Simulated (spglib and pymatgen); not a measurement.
Space group P-62m (No. 189); a = b = 10.546 Å, c = 6.307 Å, α = β = 90.00°, γ = 120.00°

```json
[
 {"atom": "Ba", "site": "1b", "symmetry": "-62m", "x": "0.0000", "y": "0.0000", "z": "0.5000"},
 {"atom": "Ba", "site": "2c", "symmetry": "-6..", "x": "0.3333", "y": "0.6667", "z": "0.0000"},
 {"atom": "B", "site": "3f", "symmetry": "m2m", "x": "0.2477", "y": "0.2477", "z": "0.0000"},
 {"atom": "P", "site": "3g", "symmetry": "m2m", "x": "0.5610", "y": "0.5610", "z": "0.5000"},
 {"atom": "F", "site": "3g", "symmetry": "m2m", "x": "0.4084", "y": "0.4084", "z": "0.5000"},
 {"atom": "F", "site": "3g", "symmetry": "m2m", "x": "0.7158", "y": "0.7158", "z": "0.5000"},
 {"atom": "F", "site": "12l", "symmetry": "1", "x": "0.1276", "y": "0.5014", "z": "0.3154"},
 {"atom": "F", "site": "6i", "symmetry": "..m", "x": "0.1710", "y": "0.1710", "z": "0.1831"},
 {"atom": "F", "site": "6j", "symmetry": "m..", "x": "0.2627", "y": "0.3891", "z": "0.0000"}
]
```

**Question.** Do the factor-group analysis of the Γ-point phonons.

**Answer.** Point group -6m2, 39 atoms in the primitive cell, 117 modes. Γ = 11A1' + 10A2' + 24E' + 6A1'' + 12A2'' + 15E''. Acoustic: E' + A2''. IR active: 23E' + 11A2''. Raman active: 11A1' + 23E' + 15E''. Silent: 10A2' + 6A1''. (Labels as in phonopy's character tables, standard setting.)

Coordinates from mp-1199844 of the Materials Project (computed, not measured). Worked out with spglib and pymatgen to 0.01 Å.
